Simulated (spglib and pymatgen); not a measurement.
Space group P4/n, origin choice 1 (No. 85); a = b = 11.5470 Å, c = 7.1219 Å, α = β = γ = 90.00°

```csv
atom,site,symmetry,x,y,z
Eu,2c,4..,0.0000,0.5000,0.1485
Eu,8g,1,0.3527,0.3367,0.2485
Br,2b,-4..,0.5000,0.5000,0.5000
Br,2a,-4..,0.0000,0.0000,0.0000
Br,8g,1,0.2927,0.0888,0.0994
Br,8g,1,0.0967,0.2904,0.3770
```

**Question.** Treat the ions as point charges Eu +2, Br -1: what are the Madelung potentials and the lattice sum per formula unit?

**Answer.** Ewald energy -22.73 eV per EuBr2 (-2193 kJ/mol). Potentials: Eu (2c) -14.74 V, Eu (8g) -14.69 V, Br (2b) 8.15 V, Br (2a) 8.30 V, Br (8g at 0.293, 0.089, 0.099) 8.08 V, Br (8g at 0.097, 0.290, 0.377) 7.88 V (zero of potential: the cell average). This is the point-charge term alone, without repulsion, polarisation or covalency.

Structure: Materials Project mp-23311, relaxed with DFT. By spglib and pymatgen, symprec 0.01 Å.
